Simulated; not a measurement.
# Relaxing random alloy of the zinc-blende GaP-GaAs line, x = 0.125 (64 atoms), part 2 of 2

Wanted: the relaxed structure of random alloy of the zinc-blende GaP-GaAs line, x = 0.125 (64 atoms) and its electronic structure.

Kohn-Sham DFT, PBE, PAW (set soft_2), plane waves.

The cell: 32 Ga, 28 P and 4 As. The host structure and its lattice constant were typed by rule, without a check against the phase diagram. Only the Γ point is sampled in the main run, in a cell whose shortest periodic width is 11 Å.

So far. Step 3 (Cell and atoms relaxed): The relaxation changed the energy by -12.3 meV/atom, and atoms moved by 0.052 Å r.m.s., 0.14 Å at most. Step 6 (K-mesh 2×2×2): Forces differ from those of the single point at the relaxed geometry by 7.3 meV/Å r.m.s.; the energy by -77 meV/atom, the pressure by -0.33 GPa and the gap by +0.014 eV. It took 5.1 min and 8 cycles; the reference's time can't be set against it, since the two runs asked for unlike analyses.

**7. Functional HSE06**

HSE06 mixes in a quarter of exact exchange at short range, which counters self-interaction, at a higher cost.

This step: Kohn-Sham DFT, HSE06, PAW (set soft_2), plane waves.

File input.yaml:

```yaml
crystal:
  lattice:
    - [11.08602, -0.00323, 0.00109]
    - [-0.00323, 11.08545, 0.00118]
    - [0.00109, 0.00118, 11.08686]
  atoms:
    [... the 64 atom lines of step 5 ...]
kpoints:
  mp_grid: { grid: [1, 1, 1] }
hamiltonian:
  xc: hse06
scf:
  occupations: { method: fermi_dirac, width: 0.025 }
output:
  forces: true
  stress: true
  populations: true
  dos:
    method: { smearing: { sigma: 0.08 } }
    de: 0.05
    projected: { site_lists: { As: [As], Ga: [Ga], P: [P] } }
  eigenvalues: true
```

Run with:

```sh
dft run input.yaml --threads 4 --pin off --max-ram 8192MiB --backend cpu --events-out ev --progress --plain --runs-dir out
```

Run time: 10 min. Hardware: 4 threads of Intel Xeon at 2.50GHz (Skylake/Cascade Lake), shared host; peak memory 4.2 GiB.

The program notes that the exchange threshold is loose for the stress and the SCF threshold is loose for the stress.

Geometry and reference: those of the single point at the relaxed geometry.

Forces differ from those of the single point at the relaxed geometry by 9.9 meV/Å r.m.s.; the pressure by -1.9 GPa and the gap by +0.93 eV. It took 10 min and 23 cycles; the reference's time can't be set against it, since the two runs asked for unlike analyses.

Read from the output:

```yaml
free_energy: -161698.7135 eV
free_energy_per_atom: -2526.5424 eV/atom
scf_cycles: 23
pressure: -1.891 GPa
r_m_s_force_component: 0.01171 eV/Å
longest_force: 0.05377 eV/Å
fermi_energy: 7.522 eV
spacing_of_highest_filled_and_lowest_empty_level: 2.236 eV
spilling_of_the_projection: 0.002458
```

Löwdin charges by element (they lack the spilled electrons, 0.024 e an atom on average):

| element | coordination | atoms | mean charge (e) | spread | least | most |
| --- | --- | --- | --- | --- | --- | --- |
| As | all | 4 | -0.0859 | 6.0e-4 | -0.0868 | -0.0852 |
| Ga | all | 32 | 0.120 | 0.0037 | 0.111 | 0.127 |
| P | all | 28 | -0.0704 | 0.0011 | -0.073 | -0.0686 |

Density of states as counts of states in windows of 1 eV (from the Fermi level), total and the larger projections:

| from (eV) | to (eV) | total | P p | Ga p | Ga s | As p | P s |
| --- | --- | --- | --- | --- | --- | --- | --- |
| -14 | -13 | 12.0 | 0.4 | 2.8 | 2.9 | 0.1 | 4.7 |
| -13 | -12 | 32.0 | 1.0 | 7.6 | 5.5 | 0.1 | 14.7 |
| -12 | -11 | 18.0 | 0.0 | 5.5 | 0.0 | 0.0 | 10.7 |
| -11 | -9 | 0.0 | 0.0 | 0.0 | 0.0 | 0.0 | 0.0 |
| -9 | -8 | 24.8 | 10.3 | 1.7 | 11.2 | 1.2 | 0.2 |
| -8 | -7 | 3.9 | 1.6 | 0.3 | 1.5 | 0.2 | 0.3 |
| -7 | -6 | 21.2 | 8.3 | 2.4 | 6.7 | 1.1 | 2.2 |
| -6 | -5 | 11.8 | 5.5 | 0.6 | 3.0 | 0.4 | 1.9 |
| -5 | -4 | 50.8 | 27.1 | 17.7 | 1.4 | 3.6 | 0.4 |
| -4 | -3 | 11.1 | 6.6 | 3.6 | 0.0 | 0.8 | 0.0 |
| -3 | -2 | 62.2 | 39.2 | 16.1 | 0.0 | 6.1 | 0.0 |
| -2 | -1 | 6.0 | 4.2 | 0.7 | 0.0 | 1.0 | 0.0 |
| -1 | 0 | 0.0 | 0.0 | 0.0 | 0.0 | 0.0 | 0.0 |
| 0 | 1 | 0.1 | 0.0 | 0.0 | 0.0 | 0.0 | 0.0 |
| 1 | 2 | 33.9 | 4.6 | 10.8 | 9.0 | 0.6 | 4.8 |
| 2 | 3 | 24.0 | 4.9 | 8.3 | 5.1 | 0.7 | 2.2 |
| 3 | 4 | 18.0 | 2.8 | 7.3 | 1.7 | 0.4 | 2.1 |
| 4 | 5 | 40.0 | 11.6 | 14.6 | 4.6 | 1.4 | 0.0 |

Between -26 and -14 eV lie 322 more states.

The stored curve holds about 576 of the 616 electrons; the rest, give or take the few that broadening carries across the Fermi level, lie in deeper levels below its range.

The levels nearest the highest filled one (over half full), pooled over k-points and spins:

| level less the highest filled one (eV) | occupation |
| --- | --- |
| -1.07 | 2 |
| -1.03 | 2 |
| -1.00 | 2 |
| -0.0229 | 2 |
| -0.0154 | 2 |
| 0 | 2 |
| 2.24 | 0 |
| 2.26 | 0 |
| 2.27 | 0 |
| 2.28 | 0 |
| 2.29 | 0 |
| 2.30 | 0 |

**8. Functional r2SCAN (500 eV)**

The meta-GGA r2SCAN uses the kinetic energy density as well as the density and its gradient. Besides, the cutoff goes from 420 to 500 eV.

This step: Kohn-Sham DFT, r2SCAN, PAW (set soft_2), plane waves.

input.yaml: that of step 7 with these lines changed.

```diff
@@ -10,3 +10,3 @@
 hamiltonian:
-  xc: hse06
+  xc: r2scan
 scf:
```

Elapsed: 88 s, on 4 threads; peak memory 3.5 GiB; 5.3 min of CPU time.

Geometry and reference: those of the single point at the relaxed geometry.

Forces differ from those of the single point at the relaxed geometry by 11 meV/Å r.m.s.; the pressure by -2.5 GPa and the gap by +0.45 eV. It took 88 s and 9 cycles; the reference's time can't be set against it, since the two runs asked for unlike analyses.

**9. Functional PBEsol**

PBEsol restores the gradient expansion of exchange for slowly varying densities and usually gives shorter bonds in solids than PBE.

This step: Kohn-Sham DFT, PBEsol, PAW (set soft_2), plane waves.

input.yaml: that of step 8 with these lines changed.

```diff
@@ -10,3 +10,3 @@
 hamiltonian:
-  xc: r2scan
+  xc: pbesol
 scf:
```

Elapsed: 34 s, on 4 threads; peak memory 1.8 GiB; 2 min of CPU time.

Geometry and reference: those of the single point at the relaxed geometry.

Forces differ from those of the single point at the relaxed geometry by 5.9 meV/Å r.m.s.; the pressure by -2.9 GPa and the gap by -0.081 eV.

**10. What each setting buys**

Differences are against the single point at the relaxed geometry (Kohn-Sham DFT, PBE, PAW (set soft_2), plane waves), whose r.m.s. force component is 0.00544 eV/Å. Energies are set beside the reference only for runs with its functional, potentials and electron count. Times are for 4 threads of Intel Xeon at 2.50GHz (Skylake/Cascade Lake), shared host. The reference's time includes grids, which some other runs skip.

| run | Δ force, r.m.s. (meV/Å) | Δ energy (meV/atom) | Δ pressure (GPa) | Δ gap (eV) | cycles | time | host memory (GiB) |
| --- | --- | --- | --- | --- | --- | --- | --- |
| reference | - | - | - | - | 8 | 48 s | 1.8 |
| k-mesh 2×2×2 | 7.33 | -77.1 | -0.334 | 0.0136 | 8 | 5.1 min | 6.0 |
| functional HSE06 | 9.89 | - | -1.90 | 0.928 | 23 | 10 min | 4.2 |
| functional r2SCAN (500 eV) | 11.3 | - | -2.47 | 0.447 | 9 | 88 s | 3.5 |
| functional PBEsol | 5.86 | - | -2.87 | -0.0805 | 8 | 34 s | 1.8 |

**11. Summary of results**

```yaml
energy_change_in_the_relaxation: -12.33 meV/atom
r_m_s_displacement: 0.052 Å
largest_displacement: 0.137 Å
free_energy_per_atom: -2525.9663 eV/atom
density: 4.141 g/cm³
pressure: 0.00417 GPa
r_m_s_force_component: 0.00544 eV/Å
spacing_of_highest_filled_and_lowest_empty_level: 1.309 eV
wall_time_of_the_7_dft_runs: 21 min
```

Relaxation lowers the energy by 12.3 meV/atom and moves atoms by 0.052 Å r.m.s.; the r.m.s. force component goes from 0.33 to 0.0054 eV/Å. Displacements are taken in the final cell, so they leave out its strain. By the final cutoffs no bond was broken or made. The cell grew by 0.2 % in volume. First to last step the energy falls by 0.789 eV, across changes of basis; the largest move, 0.14 Å, is that of Ga11. The Ga-As bonds change most in mean length: from 2.395 Å (spread 0.036) to 2.454 Å (spread 0.006). With the cutoffs above, all As atoms have 4, all Ga atoms have 4 and all P atoms have 4 bonded neighbours. Between filled and empty levels lie 1.31 eV (at Γ alone); a semilocal functional tends to put such gaps too low.

Among the changes of functional, dispersion, potentials or spin set against this reference, functional r2SCAN (500 eV) moves the forces most, by 11 meV/Å r.m.s. The gap changes by +0.93 eV with HSE06.

[Logs are printed without paths, hosts, clocks, repeated set-up lines and the standing remarks that a program may print on its own settings, such as how far it seeks lower states.]

[Hosts, paths, dates, database ids (printed as entryN), source tags and the programs' standing remarks are cut or masked in the printed files.]
